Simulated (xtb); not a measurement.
Si(Cl)2(Br)(Me) (CH3BrCl2Si), SMILES Cl[Si](Br)(Cl)C. All values are semi-empirical tight-binding results from xtb (GFN2-xTB unless named), good for trends rather than for accurate numbers. Geometry: GFN2-xTB.

Q: Estimate the properties. (The exact figures need the calculation; the answer reports its results.)

A: 
```
Property                                        Value
--------------------------------------  -------------
point group as xtb finds it                        Cs
orbital gap                                   6.52 eV
zero-point energy                       25.8 kcal/mol
G − E(el) at 298.15 K (modified RRHO)    4.0 kcal/mol
static polarisability (D4 model)           89.5 bohr³
solvation energy, GFN2-xTB/ALPB(water)  -1.6 kcal/mol
solvation energy, GFN2-xTB/ALPB(chcl3)  -6.7 kcal/mol
```
